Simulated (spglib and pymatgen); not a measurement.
# TmNbO4 in C2/c

```cif
data_Nb4O16Tm4
_chemical_formula_sum 'Tm4 Nb4 O16'
_space_group_name_H-M_alt 'C2/c'
_space_group_IT_number 15
_space_group_name_Hall '-C 2yc'
_cell_length_a 7.03776
_cell_length_b 10.85396
_cell_length_c 5.07754
_cell_angle_alpha 90.000
_cell_angle_beta 132.126
_cell_angle_gamma 90.000
loop_
_atom_site_label
_atom_site_type_symbol
_atom_site_symmetry_multiplicity
_atom_site_Wyckoff_symbol
_atom_site_fract_x
_atom_site_fract_y
_atom_site_fract_z
_atom_site_occupancy
Tm1 Tm 4 e 0.00000 0.12822 0.75000 1
Nb1 Nb 4 e 0.00000 0.39052 0.25000 1
O1 O 8 f 0.16686 0.28690 0.16367 1
O2 O 8 f 0.24863 0.03169 0.28891 1
```

**Question.** How many optical modes are there at Γ, of which symmetry, and which show in IR and Raman spectra?

**Answer.** Point group 2/m, 12 atoms in the primitive cell, 36 modes. Γ = 8Ag + 10Bg + 8Au + 10Bu. Acoustic: Au + 2Bu. IR active: 7Au + 8Bu. Raman active: 8Ag + 10Bg. Silent: none. (Labels as in phonopy's character tables, standard setting.)

Coordinates from mp-555109 of the Materials Project (computed, not measured). Worked out with spglib and pymatgen to 0.01 Å.
